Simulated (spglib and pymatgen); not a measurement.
Space group R-3m, hexagonal axes (No. 166); a = b = 3.694 Å, c = 18.133 Å, α = β = 90.00°, γ = 120.00°

```tsv
atom	site	symmetry	x	y	z
La	3b	-3m	0.0000	0.0000	0.5000
Nd	3a	-3m	0.0000	0.0000	0.0000
N	6c	3m	0.0000	0.0000	0.2514
```

Q: Which lines does a powder of this crystal give with neutron radiation (λ = 1.5401 Å)?

A: Simulated powder pattern, neutron, λ = 1.5401 Å (kinematic, ideal powder, no thermal factors, coherent scattering alone; the 30 strongest lines at most, above 1 %, up to 2θ = 90°):

```csv
2θ (°),d (Å),I/Imax (%),hkl
34.27,2.614,100,(1 0 -1 4)
49.21,1.850,53,(0 1 -1 8)
49.28,1.847,53,(1 1 -2 0)
61.27,1.511,12,(0 0 0 12)
61.39,1.509,37,(0 2 -2 4)
72.20,1.307,30,(2 0 -2 8)
82.35,1.170,51,(1 1 -2 12)
82.46,1.168,51,(2 1 -3 4)
```

The structure is the DFT-relaxed one (GGA, GGA+U or r2SCAN) of Materials Project entry mp-1222795. (spglib and pymatgen; tolerance 0.01 Å.)
